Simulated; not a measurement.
System: TeWO (2H monolayer (Janus)).

The cell holds 3 atoms: 1 W, 1 O and 1 Te. Cell: a = 3.187 Å, b = 3.187 Å, c = 29.300 Å, α = 90.0°, β = 90.0°, γ = 120.0°. Vacuum lies along c.

```
W O Te
1.0
     3.18743    0.00000    0.00000
    -1.59371    2.76039    0.00000
     0.00000    0.00000   29.30000
W O Te
1 1 1
Direct
  0.33333 0.66667 0.51540
  0.66667 0.33333 0.55201
  0.66667 0.33333 0.44799
```

The structure was relaxed with PBE. The runs that relaxed it are not among those shown. Spin-orbit coupling is left out unless a run names it.

Gaps computed with an electronic-structure code without a self-energy: PBE 0.70 eV, r2SCAN 0.83 eV, HSE06 1.24 eV and PBE0 1.93 eV.

Question: What gap should G0W0 on PBE give (6×6×1 mesh, 499 empty bands, screening to 90 eV, PAW set soft_1 files)?

About 1.22 eV: on its mesh the run moves the gap from 0.72 eV by +0.52 eV, and the mesh misses the edges by 0.02 eV. Among the scalar-relativistic levels given, HSE06 is nearest (+0.02 eV). Bands and cutoff are finite, so the gap is not at the basis limit. The miss can reach some tenths of an eV and take either sign; the mesh is an error of its own. The mesh in the plane is coarse for a sheet; gap and any exciton binding can still move on denser ones. The many-body steps are scalar-relativistic: spin-orbit coupling is not in them.

Measured cost of this study's runs, whether or not they are used above (TeWO, 3 atoms), all on 8 threads of Arm Neoverse V1, shared host:

| run | level | k-mesh | cutoff | empty bands | screening cutoff | frequencies | wall time |
| --- | --- | --- | --- | --- | --- | --- | --- |
| SCF and bands | PBE | 9×9×1 | 420 eV | – | – | – | 3.3 s |
| G0W0 | PBE | 6×6×1 | 420 eV | 499 | 90 eV | contour deformation | 3.5 min |
| SCF and bands | HSE06 | 6×6×1 | 420 eV | – | – | – | 41 s |
| SCF and bands | r2SCAN | 9×9×1 | 500 eV | – | – | – | 5.1 s |
| SCF and bands | PBE0 | 6×6×1 | 420 eV | – | – | – | 39 s |

[Paths, hosts, dates, memory and timing lines, banners, echoed tables and standing remarks are left out of the program output.]

[Logs are printed without paths, hosts, clocks, repeated set-up lines and the standing remarks that a program may print on its own settings, such as how far it seeks lower states.]

[Runs of the session that timed out or met a known fault of the program may be left out.]

[Cells called generated may have been cut or substituted from an entry of the Crystallography Open Database or the Materials Project.]

[Hosts, paths, dates, database ids (printed as entryN), source tags and the programs' standing remarks are cut or masked in the printed files.]
